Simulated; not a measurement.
Relaxations of different proposals for one formula. ReO3Cl. Multiplicity 1 throughout.

Level of theory: PBE-D3(BJ)/def2-TZVP with def2 ECPs, restricted.

```tsv
	start	first stationary point	final structure	point group	ΔE (kcal/mol)
A	trigonal monopyramidal, O at the apex	minimum	same bonds, tetrahedral	C3v	0.0
B	square pyramidal with the centre at the apex	minimum	same bonds, tetrahedral	C3v	0.0
C	tetrahedral	minimum	same bonds, tetrahedral	C3v	0.0
D	square pyramidal with the centre at the apex	minimum	same bonds, tetrahedral	C3v	0.0
E	seesaw, trans Cl/O	minimum	same bonds, tetrahedral	C3v	0.0
F	trigonal monopyramidal, Cl at the apex	minimum	same bonds, tetrahedral	C3v	0.0
G	seesaw, trans O/O	minimum	same bonds, tetrahedral	C3v	0.0
```

ΔE is the electronic energy of the final structure above the lowest one found. Bonds are judged by distance (1.2 times the sum of covalent radii, 1.32 for bridging hydrogen, 1.5 where pieces are held stiffly; atoms across a flat four-ring of two O, N, S or halogen bridges, and doubly bridged s-block atoms, are not joined). An optimiser finds the nearest stationary point, so a lower structure may exist.
Spin–orbit coupling is left out, which matters for heavy atoms.
